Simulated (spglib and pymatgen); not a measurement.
An unreduced description of a crystal follows.

```cif
data_AlCeCu2Ni2
_chemical_formula_sum 'Al1 Ce1 Cu2 Ni2'
_space_group_name_H-M_alt 'P 1'
_space_group_IT_number 1
_cell_length_a 4.94491
_cell_length_b 6.42471
_cell_length_c 4.94491
_cell_angle_alpha 39.676
_cell_angle_beta 118.016
_cell_angle_gamma 111.194
loop_
_space_group_symop_operation_xyz
  'x, y, z'
loop_
_atom_site_label
_atom_site_type_symbol
_atom_site_fract_x
_atom_site_fract_y
_atom_site_fract_z
_atom_site_occupancy
Al1 Al 0.31416 0.66733 0.51347 1
Ce1 Ce 0.81416 0.16733 0.51347 1
Cu1 Cu 0.81416 0.66733 0.51347 1
Cu2 Cu 0.31416 0.66733 0.01347 1
Ni1 Ni 0.47834 0.16733 0.84929 1
Ni2 Ni 0.14998 0.16733 0.17765 1
```

Problem. What is the symmetry of this crystal? Give space group, standard cell and sites.

Solution. Orthorhombic, point group mmm, Pearson symbol oS12; the primitive cell holds 6 atoms. Sites, in one of the equivalent choices of origin:

Space group Cmmm (No. 65); a = 5.0925 Å, b = 8.4779 Å, c = 4.1018 Å, α = 90.00°, β = 90.00°, γ = 90.00°

```tsv
atom	site	symmetry	x	y	z
Ce	2a	mmm	0.0000	0.0000	0.0000
Al	2c	mmm	0.0000	0.5000	0.5000
Cu	4f	..2/m	0.2500	0.2500	0.5000
Ni	4i	m2m	0.0000	0.3358	0.0000
```

The structure is the DFT-relaxed one (GGA, GGA+U or r2SCAN) of Materials Project entry mp-1226666. (spglib and pymatgen; tolerance 0.01 Å.)
